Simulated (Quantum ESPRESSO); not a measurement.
Input and output of a self-consistent single point for Li4NCl (R-3m, 6 atoms in the cell) (Quantum ESPRESSO).

Level of theory: rVV10, GBRV 1.5 ultrasoft (PBE) pseudopotentials (plane waves; Quantum ESPRESSO).

```
Li4NCl
1.0
    1.81644     1.04872     6.54652
   -1.81644     1.04872     6.54652
    0.00000    -2.09744     6.54652
Li N Cl
4 1 1
Direct
  0.90252   0.90252   0.90252
  0.09748   0.09748   0.09748
  0.65554   0.65554   0.65554
  0.34446   0.34446   0.34446
  0.00000   0.00000   0.00000
  0.50000   0.50000   0.50000
```

Reference input (self-consistent single point, DFT, PBEsol, plane waves, GBRV 1.5 ultrasoft (PBESOL) pseudopotentials): ecutwfc = 40 Ry; ecutrho = 200 Ry; occupations = fixed; K_POINTS = automatic 7 7 7 0 0 0; nbnd = 14; conv_thr = 1e-09 Ry. This run's input differs from it in these lines:

```diff
@@ -16,2 +16,3 @@
    nbnd = 14
+   input_dft = 'rvv10'
 /
@@ -21,5 +22,5 @@
 ATOMIC_SPECIES
-Li     6.9400  li_pbesol_v1.4.uspp.F.UPF
-N     14.0070  n_pbesol_v1.2.uspp.F.UPF
-Cl    35.4500  cl_pbesol_v1.4.uspp.F.UPF
+Li     6.9400  li_pbe_v1.4.uspp.F.UPF
+N     14.0070  n_pbe_v1.2.uspp.F.UPF
+Cl    35.4500  cl_pbe_v1.4.uspp.F.UPF
 ATOMIC_POSITIONS {alat}
```

The program printed (abridged):

```
     Self-consistent Calculation

     iteration #  1     ecut=    40.00 Ry     beta= 0.70

     negative rho (up, down):  1.427E-02 0.000E+00

     total energy              =    -111.42801775 Ry
     estimated scf accuracy    <       1.24363972 Ry

     iteration #  2     ecut=    40.00 Ry     beta= 0.70

     negative rho (up, down):  1.475E-02 0.000E+00

     total energy              =    -111.08708886 Ry
     estimated scf accuracy    <       4.56728317 Ry

     iteration #  3     ecut=    40.00 Ry     beta= 0.70

     negative rho (up, down):  1.501E-02 0.000E+00

     total energy              =    -112.03695302 Ry
     estimated scf accuracy    <       0.12608970 Ry

   [... 8 blocks of this kind left out ...]

     iteration # 12     ecut=    40.00 Ry     beta= 0.70

     negative rho (up, down):  1.452E-02 0.000E+00

     total energy              =    -112.03713936 Ry
     estimated scf accuracy    <          3.5E-09 Ry

     iteration # 13     ecut=    40.00 Ry     beta= 0.70

     negative rho (up, down):  1.452E-02 0.000E+00
     End of self-consistent calculation

     highest occupied, lowest unoccupied level (ev):     4.0220    5.9079

!    total energy              =    -112.03713936 Ry
     estimated scf accuracy    <          2.0E-10 Ry

     convergence has been achieved in  13 iterations

     negative rho (up, down):  1.452E-02 0.000E+00

     Forces acting on atoms (cartesian axes, Ry/au):

     atom    1 type  1   force =    -0.00000000   -0.00000000    0.00310509
     atom    2 type  1   force =    -0.00000000   -0.00000000   -0.00310509
     atom    3 type  1   force =     0.00000000    0.00000000   -0.00021354
     atom    4 type  1   force =     0.00000000    0.00000000    0.00021354
     atom    5 type  2   force =     0.00000000    0.00000000    0.00000000
     atom    6 type  3   force =     0.00000000    0.00000000    0.00000000

     Total force =     0.004402     Total SCF correction =     0.000008

     negative rho (up, down):  1.452E-02 0.000E+00
          total   stress  (Ry/bohr**3)                   (kbar)     P=        4.19
   0.00003023   0.00000000  -0.00000000            4.45        0.00       -0.00
  -0.00000000   0.00003023  -0.00000000           -0.00        4.45       -0.00
   0.00000000  -0.00000000   0.00002493            0.00       -0.00        3.67

   JOB DONE.
```

The run converged in 13 iterations. Against the reference run the pressure goes from -0.60 to 0.42 GPa, the largest force goes from 0.084 to 0.080 eV/Å and the gap on the mesh moves little (1.888 to 1.886 eV). The full log also holds: “c_bands:  1 eigenvalues not converged”.

The starting cell comes from a database of computed structures (which also holds hypothetical and non-ambient phases and stackings), without a prior relaxation at this level. Its lattice was rescaled by a random factor within 2.5 % of one.

Cost on one core of a shared machine: roughly 80 s.
